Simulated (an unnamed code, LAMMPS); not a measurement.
# Water on h-BN, from a frame at 360 K (110 atoms): geometry optimisation, part 2 of 4

How does water on h-BN, from a frame at 360 K (110 atoms) relax, and what do bonds, charges and levels look like afterwards?

unnamed code; Kohn-Sham DFT, PBE+D3(BJ), PAW (set soft_2), plane waves.

The cell: 16 B, 16 N, 26 O and 52 H. The network of contacts between molecules at the start is that of the classical potential that made the cell. The Brillouin zone is sampled at Γ only, in a cell whose shortest periodic width is 9 Å.

So far. Step 3 (Single point at the start): The r.m.s. force component of 0.49 eV/Å and the pressure of -1.6 GPa set the starting point.

## Step 4: Relaxation

With the cell held, the atoms are moved downhill towards a nearby minimum.

input.yaml

```yaml
crystal:
  lattice:
    - [10.0, 0.0, 0.0]
    - [0.0, 8.66025, 0.0]
    - [0.0, 0.0, 12.40805]
  atoms:
    [... the 110 atom lines of step 3 ...]
kpoints:
  mp_grid: { grid: [1, 1, 1] }
hamiltonian:
  xc: pbe
  dispersion: d3bj
scf:
  occupations: { method: fermi_dirac, width: 0.025 }
output:
  forces: true
relax:
  f_tol: 0.03
  max_steps: 200
```

Run with:

```sh
$ dft run input.yaml --threads 4 --pin off --max-ram 8192MiB --backend cpu --events-out ev --progress --plain --runs-dir out
```

Numbers of over 12 decimals in the logs are rounded to 6 here.

The program printed:

```text
[...]
Crystal: 110 atoms, lattice volume = 1074.568 Å³
Basis set: ecut = 420 eV, 21025 PW (Γ), exchange–correlation on 144×120×180 points (8 copies of the dense FFT grid, shifted against one another)
Bands: 278, of which v1, the nominal top of the filled ones, is band 168 counted from 1 (167 counted from 0)
Symmetry: 1 space group operations
[...]
k-points: 1
[...]
SCF iter   1: F=—  HF=-24271.833074 eV  |F-HF|=—  |Δ(HF+E_count)|=         —  Δρ=3.07e-3  dr2=1.72e-1  ethr=1.77e-3  ⟨swp⟩=6.0  Hψ=1244  notcnv=0  defer=54
[...]
SCF iter   6: F=-24271.765779 eV  HF=-24271.765786 eV  |F-HF|=6.88e-6  |Δ(HF+E_count)|=   2.31e-5  Δρ=4.90e-5  dr2=2.02e-5  ethr=6.70e-9  ⟨swp⟩=3.0  Hψ=1036  notcnv=0
SCF 1 converged in 6 iterations: F = -24271.765779 eV  dr2 = 2.02e-5
[...]
relax step   1: F+E_penalty+E_count = -24271.76577868 eV  Δ(F+E_penalty+E_count) = +0.000e0 eV  max|allowed force component| = 1.377e0 eV/Å  Δτ_max = 0.0000 Å  (6 SCF iters, dr2 threshold 2.25e-5 eV, accepted)
[...]
relax step   2: F+E_penalty+E_count = -24273.88531104 eV  Δ(F+E_penalty+E_count) = -2.120e0 eV  max|allowed force component| = 8.697e-1 eV/Å  Δτ_max = 0.1944 Å  (6 SCF iters, dr2 threshold 1.00e-4 eV, accepted)
[...]
relax step   3: F+E_penalty+E_count = -24274.69048408 eV  Δ(F+E_penalty+E_count) = -8.052e-1 eV  max|allowed force component| = 9.012e-1 eV/Å  Δτ_max = 0.1949 Å  (7 SCF iters, dr2 threshold 4.73e-5 eV, accepted)
relax step   4: F+E_penalty+E_count = -24275.08291311 eV  Δ(F+E_penalty+E_count) = -3.924e-1 eV  max|allowed force component| = 1.042e0 eV/Å  Δτ_max = 0.1947 Å  (7 SCF iters, dr2 threshold 1.00e-4 eV, accepted)
relax step   5: F+E_penalty+E_count = -24275.32733433 eV  Δ(F+E_penalty+E_count) = -2.444e-1 eV  max|allowed force component| = 7.005e-1 eV/Å  Δτ_max = 0.2000 Å  (6 SCF iters, dr2 threshold 1.00e-4 eV, accepted)
relax step   6: F+E_penalty+E_count = -24275.49755309 eV  Δ(F+E_penalty+E_count) = -1.702e-1 eV  max|allowed force component| = 1.531e0 eV/Å  Δτ_max = 0.1956 Å  (6 SCF iters, dr2 threshold 1.00e-4 eV, accepted)
relax step   7: F+E_penalty+E_count = -24275.62588432 eV  Δ(F+E_penalty+E_count) = -1.283e-1 eV  max|allowed force component| = 9.282e-1 eV/Å  Δτ_max = 0.2000 Å  (6 SCF iters, dr2 threshold 1.00e-4 eV, accepted)
relax step   8: F+E_penalty+E_count = -24275.70544280 eV  Δ(F+E_penalty+E_count) = -7.956e-2 eV  max|allowed force component| = 2.581e-1 eV/Å  Δτ_max = 0.1991 Å  (6 SCF iters, dr2 threshold 1.00e-4 eV, accepted)
relax step   9: F+E_penalty+E_count = -24275.75744658 eV  Δ(F+E_penalty+E_count) = -5.200e-2 eV  max|allowed force component| = 2.496e-1 eV/Å  Δτ_max = 0.1990 Å  (7 SCF iters, dr2 threshold 5.15e-6 eV, accepted)
relax step  10: F+E_penalty+E_count = -24275.80941639 eV  Δ(F+E_penalty+E_count) = -5.197e-2 eV  max|allowed force component| = 1.386e-1 eV/Å  Δτ_max = 0.1980 Å  (7 SCF iters, dr2 threshold 4.81e-6 eV, accepted)
relax step  11: F+E_penalty+E_count = -24275.86416521 eV  Δ(F+E_penalty+E_count) = -5.475e-2 eV  max|allowed force component| = 1.398e-1 eV/Å  Δτ_max = 0.1955 Å  (7 SCF iters, dr2 threshold 5.93e-6 eV, accepted)
relax step  12: F+E_penalty+E_count = -24275.92399826 eV  Δ(F+E_penalty+E_count) = -5.983e-2 eV  max|allowed force component| = 8.752e-2 eV/Å  Δτ_max = 0.1972 Å  (7 SCF iters, dr2 threshold 6.03e-6 eV, accepted)
relax step  13: F+E_penalty+E_count = -24275.98209570 eV  Δ(F+E_penalty+E_count) = -5.810e-2 eV  max|allowed force component| = 1.718e-1 eV/Å  Δτ_max = 0.1927 Å  (7 SCF iters, dr2 threshold 3.00e-6 eV, accepted)
relax step  14: F+E_penalty+E_count = -24276.03806291 eV  Δ(F+E_penalty+E_count) = -5.597e-2 eV  max|allowed force component| = 2.236e-1 eV/Å  Δτ_max = 0.1926 Å  (7 SCF iters, dr2 threshold 1.16e-5 eV, accepted)
relax step  15: F+E_penalty+E_count = -24276.04760444 eV  Δ(F+E_penalty+E_count) = -9.542e-3 eV  max|allowed force component| = 1.029e0 eV/Å  Δτ_max = 0.1908 Å  (6 SCF iters, dr2 threshold 5.00e-5 eV, accepted)
relax step  16: F+E_penalty+E_count = -24276.15342877 eV  Δ(F+E_penalty+E_count) = -1.058e-1 eV  max|allowed force component| = 3.533e-1 eV/Å  Δτ_max = 0.2000 Å  (6 SCF iters, dr2 threshold 1.00e-4 eV, accepted)
relax step  17: F+E_penalty+E_count = -24276.21517272 eV  Δ(F+E_penalty+E_count) = -6.174e-2 eV  max|allowed force component| = 3.539e-1 eV/Å  Δτ_max = 0.1931 Å  (6 SCF iters, dr2 threshold 1.47e-5 eV, accepted)
relax step  18: F+E_penalty+E_count = -24276.28028077 eV  Δ(F+E_penalty+E_count) = -6.511e-2 eV  max|allowed force component| = 3.493e-1 eV/Å  Δτ_max = 0.1954 Å  (6 SCF iters, dr2 threshold 1.48e-5 eV, accepted)
relax step  19: F+E_penalty+E_count = -24276.33030626 eV  Δ(F+E_penalty+E_count) = -5.003e-2 eV  max|allowed force component| = 5.191e-1 eV/Å  Δτ_max = 0.1911 Å  (6 SCF iters, dr2 threshold 1.00e-4 eV, accepted)
relax step  20: F+E_penalty+E_count = -24276.37048395 eV  Δ(F+E_penalty+E_count) = -4.018e-2 eV  max|allowed force component| = 7.439e-1 eV/Å  Δτ_max = 0.1952 Å  (5 SCF iters, dr2 threshold 1.00e-4 eV, accepted)
[...]
relax step  27: F+E_penalty+E_count = -24276.54046693 eV  Δ(F+E_penalty+E_count) = -6.207e-3 eV  max|allowed force component| = 6.609e-2 eV/Å  Δτ_max = 0.1170 Å  (8 SCF iters, accepted)
relax step  28: F+E_penalty+E_count = -24276.54364717 eV  Δ(F+E_penalty+E_count) = -3.180e-3 eV  max|allowed force component| = 3.187e-1 eV/Å  Δτ_max = 0.1956 Å  (8 SCF iters, accepted)
[...]
relax step  30: F+E_penalty+E_count = -24276.55260147 eV  Δ(F+E_penalty+E_count) = -4.616e-3 eV  max|allowed force component| = 7.600e-2 eV/Å  Δτ_max = 0.2000 Å  (8 SCF iters, accepted)
relax step  31: F+E_penalty+E_count = -24276.55764169 eV  Δ(F+E_penalty+E_count) = -5.040e-3 eV  max|allowed force component| = 4.808e-1 eV/Å  Δτ_max = 0.1852 Å  (8 SCF iters, accepted)
[...]
relax step  34: F+E_penalty+E_count = -24276.57174850 eV  Δ(F+E_penalty+E_count) = -2.448e-3 eV  max|allowed force component| = 1.480e-1 eV/Å  Δτ_max = 0.1192 Å  (8 SCF iters, accepted)
[...]
relax step  36: F+E_penalty+E_count = -24276.57618340 eV  Δ(F+E_penalty+E_count) = -1.961e-3 eV  max|allowed force component| = 1.067e-1 eV/Å  Δτ_max = 0.0474 Å  (8 SCF iters, accepted)
[...]
relax step  38: F+E_penalty+E_count = -24276.57956599 eV  Δ(F+E_penalty+E_count) = -1.899e-3 eV  max|allowed force component| = 5.681e-2 eV/Å  Δτ_max = 0.0748 Å  (8 SCF iters, accepted)
relax step  39: F+E_penalty+E_count = -24276.58091856 eV  Δ(F+E_penalty+E_count) = -1.353e-3 eV  max|allowed force component| = 6.745e-2 eV/Å  Δτ_max = 0.0502 Å  (8 SCF iters, accepted)
[...]
relax step  42: F+E_penalty+E_count = -24276.58396222 eV  Δ(F+E_penalty+E_count) = -6.128e-7 eV  max|allowed force component| = 2.631e-2 eV/Å  Δτ_max = 0.0000 Å  (4 SCF iters, accepted)
relax step  43: F+E_penalty+E_count = -24276.58492841 eV  Δ(F+E_penalty+E_count) = -9.662e-4 eV  max|allowed force component| = 6.956e-2 eV/Å  Δτ_max = 0.0771 Å  (8 SCF iters, accepted)
[...]
relax step  47: F+E_penalty+E_count = -24276.65079867 eV  Δ(F+E_penalty+E_count) = -4.182e-2 eV  max|allowed force component| = 2.656e-1 eV/Å  Δτ_max = 0.1961 Å  (5 SCF iters, dr2 threshold 9.66e-5 eV, accepted)
relax step  48: F+E_penalty+E_count = -24276.69385171 eV  Δ(F+E_penalty+E_count) = -4.305e-2 eV  max|allowed force component| = 4.923e-1 eV/Å  Δτ_max = 0.1923 Å  (6 SCF iters, dr2 threshold 3.27e-5 eV, accepted)
relax step  49: F+E_penalty+E_count = -24276.73116054 eV  Δ(F+E_penalty+E_count) = -3.731e-2 eV  max|allowed force component| = 3.708e-1 eV/Å  Δτ_max = 0.1954 Å  (5 SCF iters, dr2 threshold 1.00e-4 eV, accepted)
relax step  50: F+E_penalty+E_count = -24276.77154313 eV  Δ(F+E_penalty+E_count) = -4.038e-2 eV  max|allowed force component| = 1.373e-1 eV/Å  Δτ_max = 0.2000 Å  (6 SCF iters, dr2 threshold 7.80e-5 eV, accepted)
relax step  51: F+E_penalty+E_count = -24276.78036537 eV  Δ(F+E_penalty+E_count) = -8.822e-3 eV  max|allowed force component| = 3.532e-1 eV/Å  Δτ_max = 0.1928 Å  (7 SCF iters, dr2 threshold 2.59e-6 eV, accepted)
relax step  52: F+E_penalty+E_count = -24276.79086556 eV  Δ(F+E_penalty+E_count) = -1.050e-2 eV  max|allowed force component| = 9.585e-2 eV/Å  Δτ_max = 0.0483 Å  (5 SCF iters, dr2 threshold 1.71e-5 eV, accepted)
relax step  53: F+E_penalty+E_count = -24276.79469871 eV  Δ(F+E_penalty+E_count) = -3.833e-3 eV  max|allowed force component| = 3.343e-2 eV/Å  Δτ_max = 0.0596 Å  (8 SCF iters, accepted)
relax step  54: F+E_penalty+E_count = -24276.79820620 eV  Δ(F+E_penalty+E_count) = -3.507e-3 eV  max|allowed force component| = 3.138e-2 eV/Å  Δτ_max = 0.0293 Å  (8 SCF iters, accepted)
relax step  55: F+E_penalty+E_count = -24276.79963148 eV  Δ(F+E_penalty+E_count) = -1.425e-3 eV  max|allowed force component| = 4.481e-2 eV/Å  Δτ_max = 0.0377 Å  (8 SCF iters, accepted)
relax step  56: F+E_penalty+E_count = -24276.80100633 eV  Δ(F+E_penalty+E_count) = -1.375e-3 eV  max|allowed force component| = 4.822e-2 eV/Å  Δτ_max = 0.0373 Å  (6 SCF iters, dr2 threshold 1.77e-6 eV, accepted)
relax step  57: F+E_penalty+E_count = -24276.80172063 eV  Δ(F+E_penalty+E_count) = -7.143e-4 eV  max|allowed force component| = 2.912e-2 eV/Å  Δτ_max = 0.0120 Å  (5 SCF iters, dr2 threshold 2.33e-6 eV, accepted)
[...]
relax step  58: F+E_penalty+E_count = -24276.80172103 eV  Δ(F+E_penalty+E_count) = -4.019e-7 eV  max|allowed force component| = 2.917e-2 eV/Å  Δτ_max = 0.0000 Å  (3 SCF iters, accepted)
SCF converged after 3 iterations
Free energy (F): -24276.801721 eV
[...]
Internal energy: -24276.801721 eV  (E = F + TS)
E sigma→0 (E₀):  -24276.801721 eV
Fermi energy:    1.906794 eV
[...]
--- Forces (eV/Å), atoms counted from 1 ---
  atom   1  B     -0.00421519     0.00120298     0.00053375
  atom   2  N      0.00292894    -0.00304093     0.00098331
  atom   3  B     -0.00153317     0.00011012    -0.00034758
  atom   4  N      0.00063115     0.00053374    -0.00313361
  atom   5  B      0.00126049    -0.00019576     0.00171722
  atom   6  N      0.00153888     0.00260907    -0.00463189
  atom   7  B     -0.00490835    -0.00318309     0.00163182
  atom   8  N      0.00032427    -0.00092810    -0.00103401
  atom   9  B     -0.00011668     0.00037823     0.00087859
  atom  10  N      0.00052576    -0.00002233     0.01071861
  atom  11  B     -0.00160384     0.00269654     0.00024406
  atom  12  N     -0.00129656     0.00039675    -0.00421496
  atom  13  B      0.00121237    -0.00134556     0.00171162
  atom  14  N     -0.00102243     0.00269768    -0.00610467
[...]
atom 109  H      0.00195568     0.00246770    -0.00083796
  atom 110  H     -0.00084810     0.00246472    -0.00342467
  max |Σ_I F_I| component: 2.09e-4 eV/Å
--- Relaxed structure (58 steps of the walk, 58 accepted, 0 SCFs on fresh bases) ---
  F+E_penalty+E_count = -24276.80172103 eV   max|allowed force component| = 2.917e-2 eV/Å
  atoms:
    - { symbol: B, position: [0.018901, -0.064377, -0.00416014] }
    - { symbol: N, position: [0.144021, 0.018809, -0.00226071] }
    - { symbol: B, position: [0.144090, 0.185940, -0.00200815] }
    - { symbol: N, position: [0.019087, 0.268628, -0.00353496] }
[...]
- { symbol: H, position: [0.313296, 0.490090, 0.634565] }
```

Run time: 4.6 min. Hardware: 4 threads of Arm Neoverse V2, shared host; peak memory 1.2 GiB.

Step by step (22 of 58):

```tsv
step	energy less that of the first step (eV)	largest force component (eV/Å)
1	0.0000	1.3773
4	-3.3171	1.0417
6	-3.7318	1.5306
9	-3.9917	0.2496
12	-4.1582	0.0875
15	-4.2818	1.0285
17	-4.4494	0.3539
20	-4.6047	0.7439
23	-4.7189	0.4137
25	-4.7463	0.3016
28	-4.7779	0.3187
31	-4.7919	0.4808
34	-4.8060	0.1480
36	-4.8104	0.1067
39	-4.8151	0.0674
42	-4.8182	0.0263
44	-4.8210	0.0926
47	-4.8850	0.2656
50	-5.0058	0.1373
53	-5.0289	0.0334
55	-5.0339	0.0448
58	-5.0359	0.0292
```

The atoms that moved most (Å):

```tsv
atom	dx	dy	dz	length
H107	-2.354	1.680	-0.186	2.898
O105	-2.374	1.405	-0.265	2.771
H106	-2.330	1.204	-0.078	2.623
H37	0.402	2.313	0.430	2.386
H103	-0.537	-0.377	-1.787	1.903
H109	1.431	0.419	-0.376	1.538
O36	0.224	1.423	0.432	1.504
H38	0.493	0.927	0.912	1.391
```

The relaxation changed the energy by -45.8 meV/atom, and atoms moved by 0.92 Å r.m.s., 2.9 Å at most.

## Step 5: Local order after relaxation

Bonds before and after, by the cutoffs listed below:

```tsv
pair	bonds before	bonds after	mean before (Å)	mean after (Å)	spread before (Å)	spread after (Å)
H-O	52	52	1.000	0.991	0.000	0.009
B-N	48	48	1.443	1.444	0.000	0.004
```

Density 1.34 g/cm³, 9.769 Å³ an atom.

Pair distribution functions g(r), in bins of 0.2 Å:

```tsv
r (Å)	total	H-H	H-O	H-B	H-N	O-O	O-B
0.90	3.27	0.00	14.65	0.00	0.00	0.00	0.00
1.10	0.54	0.00	2.41	0.00	0.00	0.00	0.00
1.30	0.00	0.00	0.00	0.00	0.00	0.00	0.00
1.50	2.30	2.84	0.00	0.00	0.00	0.00	0.00
1.70	0.75	0.48	2.87	0.00	0.00	0.00	0.00
1.90	0.40	0.16	1.62	0.00	0.00	0.00	0.00
2.10	0.35	1.40	0.08	0.00	0.12	0.00	0.00
2.30	0.60	2.38	0.12	0.09	0.20	0.00	0.00
2.50	1.51	1.74	0.00	0.26	0.00	0.00	0.00
2.70	0.49	0.61	0.09	0.14	0.00	5.67	0.00
2.90	0.99	0.72	1.05	0.25	0.24	1.99	0.12
3.10	0.84	1.01	2.20	0.05	0.37	0.40	0.33
3.30	0.91	0.87	2.23	0.46	0.47	0.69	0.09
3.50	0.93	1.27	1.65	0.67	0.62	0.70	0.51
3.70	0.98	1.27	1.27	0.83	0.75	1.11	0.90
3.90	1.41	1.60	0.95	0.74	0.80	1.16	0.74
4.10	0.96	1.12	1.30	0.74	0.79	1.35	1.27
4.30	1.42	1.52	1.12	0.86	0.71	1.63	1.23
4.50	0.80	1.01	0.84	0.68	0.94	1.19	0.71
4.70	0.91	1.16	1.01	0.95	0.70	1.66	0.46
4.90	0.99	0.88	0.95	0.92	0.94	1.15	0.77
5.10	1.14	1.05	1.10	1.29	1.03	0.77	0.75
5.30	1.08	0.89	1.11	0.80	1.04	0.81	0.99
5.50	0.87	0.93	1.15	0.94	0.90	0.58	1.12
5.70	0.92	0.89	0.94	0.68	0.84	0.81	1.18
5.90	0.94	1.19	0.95	1.02	1.02	0.87	1.00
6.10	0.91	1.02	0.97	0.81	1.04	0.91	1.13
6.30	1.06	0.98	0.87	1.26	0.97	0.96	0.69
```

Bonds by pair of elements; cutoffs follow the first minimum of g(r), held within bounds set by covalent radii, and pairs that aren't listed don't count as bonded:

```tsv
pair A-B	cutoff (Å)	bonds	mean length (Å)	spread (Å)	shortest (Å)	B about A	A about B
H-O	1.21	52	0.991	0.009	0.972	1	2
B-N	1.88	48	1.44	0.004	1.44	3	3
```

How many atoms have how many bonded neighbours:

```tsv
element	mean	1	2	3
B	3	0	0	16
H	1	52	0	0
N	3	0	0	16
O	2	0	26	0
```

Bond angles, per cent of each kind in bins of 5°:

```tsv
angle (°)	B-N-B	N-B-N	H-O-H
95–100	0.0	0.0	3.9
100–105	0.0	0.0	38.5
105–110	0.0	0.0	53.8
110–115	0.0	0.0	3.9
115–120	60.4	54.2	0.0
120–125	39.6	45.8	0.0
```

Bond angles (no mean is given where the spread exceeds 20°):

```tsv
angle	count	mean (°)	spread (°)
B-N-B	48	120	0.2
N-B-N	48	120	0.3
H-O-H	26	105	2.6
```

Hydrogen bonds between water molecules (O–O under 3.5 Å, H–O···O angle under 30°):

```tsv
hydrogen bonds to other water	molecules
0	0
1	0
2	2
3	7
4	16
5	1
```

Rings of the network by King's shortest-path rule, up to 12 atoms, one path for each pair of neighbours; H, halogens, alkali and alkaline-earth atoms are left out, and the last column divides by all other atoms, bonded or not:

```tsv
ring size (atoms)	rings	per network atom
6	16	0.276
```

Counting bonds as in the table, all B atoms have 3, all H atoms have 1, all N atoms have 3 and all O atoms have 2 bonded neighbours. The B-N-B angle averages 120° with a spread of 0.2°. The 26 water molecules hold 3.62 hydrogen bonds each to other water on average, with a mean O–O distance of 2.77 Å. All rings counted have 6 atoms.

[end of part 2 of 4]

[Logs are printed without paths, hosts, clocks, repeated set-up lines and the standing remarks that a program may print on its own settings, such as how far it seeks lower states.]

[Hosts, paths, dates, database ids (printed as entryN), source tags and the programs' standing remarks are cut or masked in the printed files.]
